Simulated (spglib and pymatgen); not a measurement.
Total pair distribution g(r) of the ideal crystal, all pairs weighted alike, broadened by a Gaussian of σ = 0.08 Å:

```json
[
 {"r (Å)": "2.2", "g(r)": "0.00"},
 {"r (Å)": "2.3", "g(r)": "0.11"},
 {"r (Å)": "2.4", "g(r)": "1.10"},
 {"r (Å)": "2.5", "g(r)": "2.81"},
 {"r (Å)": "2.6", "g(r)": "2.65"},
 {"r (Å)": "2.7", "g(r)": "1.03"},
 {"r (Å)": "2.8", "g(r)": "1.04"},
 {"r (Å)": "2.9", "g(r)": "2.78"},
 {"r (Å)": "3.0", "g(r)": "4.68"},
 {"r (Å)": "3.1", "g(r)": "3.29"},
 {"r (Å)": "3.2", "g(r)": "0.92"},
 {"r (Å)": "3.3", "g(r)": "0.12"},
 {"r (Å)": "3.4", "g(r)": "0.00"},
 {"r (Å)": "3.5", "g(r)": "0.00"},
 {"r (Å)": "3.6", "g(r)": "0.00"},
 {"r (Å)": "3.7", "g(r)": "0.00"},
 {"r (Å)": "3.8", "g(r)": "0.00"},
 {"r (Å)": "3.9", "g(r)": "0.00"},
 {"r (Å)": "4.0", "g(r)": "0.00"},
 {"r (Å)": "4.1", "g(r)": "0.09"},
 {"r (Å)": "4.2", "g(r)": "0.53"},
 {"r (Å)": "4.3", "g(r)": "0.87"},
 {"r (Å)": "4.4", "g(r)": "1.59"},
 {"r (Å)": "4.5", "g(r)": "2.08"},
 {"r (Å)": "4.6", "g(r)": "1.97"},
 {"r (Å)": "4.7", "g(r)": "2.34"},
 {"r (Å)": "4.8", "g(r)": "1.48"},
 {"r (Å)": "4.9", "g(r)": "1.03"},
 {"r (Å)": "5.0", "g(r)": "1.54"},
 {"r (Å)": "5.1", "g(r)": "1.15"},
 {"r (Å)": "5.2", "g(r)": "1.41"},
 {"r (Å)": "5.3", "g(r)": "0.73"},
 {"r (Å)": "5.4", "g(r)": "0.09"},
 {"r (Å)": "5.5", "g(r)": "0.21"},
 {"r (Å)": "5.6", "g(r)": "0.95"},
 {"r (Å)": "5.7", "g(r)": "1.51"},
 {"r (Å)": "5.8", "g(r)": "1.29"},
 {"r (Å)": "5.9", "g(r)": "1.03"},
 {"r (Å)": "6.0", "g(r)": "1.33"}
]
```

Question: Pick the candidate that matches the pair distribution.
A) Tb(FeSi)2, I4/mmm (No. 139), a = b = 3.9527 Å, c = 9.4416 Å, α = β = γ = 90.00°
B) TbFeC2, Amm2 (No. 38), a = 3.6442 Å, b = 4.5380 Å, c = 5.9727 Å, α = β = γ = 90.00°
C) Tb2FeCo3, R-3m, hexagonal axes (No. 166), a = b = 5.2126 Å, c = 11.9634 Å, α = β = 90.00°, γ = 120.00°
D) Tb(FeB)2, I4/mmm (No. 139), a = b = 3.4612 Å, c = 10.0208 Å, α = β = γ = 90.00°

Answer: C, Tb2FeCo3, R-3m, hexagonal axes (No. 166), a = b = 5.2126 Å, c = 11.9634 Å, α = β = 90.00°, γ = 120.00°

Other candidates: Tb(FeB)2, DFT-relaxed, Materials Project mp-12075; TbFeC2, DFT-relaxed, Materials Project mp-999122; Tb(FeSi)2, DFT-relaxed, Materials Project mp-5399.

The structure is the DFT-relaxed one (GGA, GGA+U or r2SCAN) of Materials Project entry mp-1217710. Worked out with spglib and pymatgen to 0.01 Å.
